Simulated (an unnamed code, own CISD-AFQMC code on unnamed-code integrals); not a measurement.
HS, SMILES `[SH+]` (lower triplet) (charge 1, multiplicity 3). The linear singlet lies higher and needs more than one determinant, so no gap is given.

Cartesian coordinates (Å):
```xyz
2

S      0.6855     0.0000     0.0000
H     -0.6855     0.0000     0.0000
```
Charge +1, spin multiplicity 3.

Frozen-core energies in cc-pVDZ from the unnamed code at a geometry from B3LYP-D3(BJ)/def2-TZVP; the HF reference has <S^2> = 2.02 and the T1 diagnostic is 0.012.

```json
[
 {"level": "HF", "energy (Ha)": "-397.75255", "difference from CCSDTQ (mHa)": "113.17"},
 {"level": "MP2", "energy (Ha)": "-397.84041", "difference from CCSDTQ (mHa)": "25.31"},
 {"level": "CCSD", "energy (Ha)": "-397.86331", "difference from CCSDTQ (mHa)": "2.40"},
 {"level": "CCSD(T)", "energy (Ha)": "-397.86518", "difference from CCSDTQ (mHa)": "0.54"},
 {"level": "CCSDT", "energy (Ha)": "-397.86562", "difference from CCSDTQ (mHa)": "0.09"},
 {"level": "CCSDT(Q)", "energy (Ha)": "-397.86570", "difference from CCSDTQ (mHa)": "0.02"},
 {"level": "phaseless AFQMC, CISD trial (own CISD-AFQMC code on the unnamed code integrals; ±0.06 mHa)", "energy (Ha)": "-397.86562", "difference from CCSDTQ (mHa)": "0.09"},
 {"level": "CCSDTQ", "energy (Ha)": "-397.86572", "difference from CCSDTQ (mHa)": "0.00"}
]
```
